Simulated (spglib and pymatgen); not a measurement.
# Y$_{2}$Al$_{3}$Fe$_{14}$: one structure

Space group P6₃/mmc (No. 194); a = b = 8.5495 Å, c = 8.2103 Å, α = β = 90.00°, γ = 120.00°

```json
[
 {"atom": "Y", "site": "2b", "symmetry": "-6m2", "x": "0.0000", "y": "0.0000", "z": "0.2500"},
 {"atom": "Y", "site": "2d", "symmetry": "-6m2", "x": "0.6667", "y": "0.3333", "z": "0.2500"},
 {"atom": "Al", "site": "6g", "symmetry": ".2/m.", "x": "0.5000", "y": "0.5000", "z": "0.5000"},
 {"atom": "Fe", "site": "4f", "symmetry": "3m.", "x": "0.3333", "y": "0.6667", "z": "0.1116"},
 {"atom": "Fe", "site": "12j", "symmetry": "m..", "x": "0.0294", "y": "0.3526", "z": "0.2500"},
 {"atom": "Fe", "site": "12k", "symmetry": ".m.", "x": "0.3321", "y": "0.1661", "z": "0.0119"}
]
```

Problem. Which reflections appear in the electron diffraction pattern down [110]?

Solution. one of each Friedel pair, out to 0.54 1/Å (kinematic intensities, thin crystal, no double diffraction; above 0.5 % of the strongest):

```csv
hkl,g (1/Å),d (Å),I (%)
2 -2 0,0.270,3.702,1.2
2 -2 1,0.296,3.375,0.7
2 -2 -1,0.296,3.375,0.7
2 -2 2,0.364,2.749,3.0
2 -2 -2,0.364,2.749,3.0
1 -1 3,0.390,2.567,2.2
1 -1 -3,0.390,2.567,2.2
3 -3 0,0.405,2.468,39
2 -2 3,0.454,2.201,13
2 -2 -3,0.454,2.201,13
3 -3 2,0.473,2.115,57
3 -3 -2,0.473,2.115,57
004,0.487,2.053,100
1 -1 4,0.506,1.978,1.6
1 -1 -4,0.506,1.978,1.6
4 -4 0,0.540,1.851,2.2
```

Coordinates from mp-1196730 of the Materials Project (computed, not measured). (spglib and pymatgen; tolerance 0.01 Å.)
